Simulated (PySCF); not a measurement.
Gas-phase reaction: 2 H3SiGeH3 = Ge2H6 + 2 SiH3

Energies from PySCF, thermal terms from the rigid-rotor harmonic-oscillator model, ideal gas at 1 bar. † marks an energy on the PBE0/def2-TZVP geometry and frequencies; other levels use their own. 6-31G* has spherical d functions here. Open shells (unrestricted): SiH3 (multiplicity 2); the rest are closed-shell singlets. Ge: all electrons, no relativistic terms. The harmonic model lacks anharmonicity and excited electronic states, which grow with temperature; levels with a mode under 35 cm⁻¹ are left out. Internal rotation in H3SiGeH3, Ge2H6 is treated as a harmonic vibration of one conformer, which makes the entropy rough.

```
level               ΔE electronic, kJ  ΔH°(298 K), kJ  ΔS°(298 K), J/K  ΔG°(2000 K), kJ
------------------  -----------------  --------------  ---------------  ---------------
HF/6-31G*                         245             232              151              -52
PBE/def2-SVP                      317             305              148               29
PBE0/def2-QZVP†                   316             305              148               28
PBE0/def2-SVP†                    317             305              148               28
ωB97X-V/def2-TZVP†                341             329              148               52
```
ΔH° is lowest at HF/6-31G* and highest at ωB97X-V/def2-TZVP†. No reference value is set beside these.
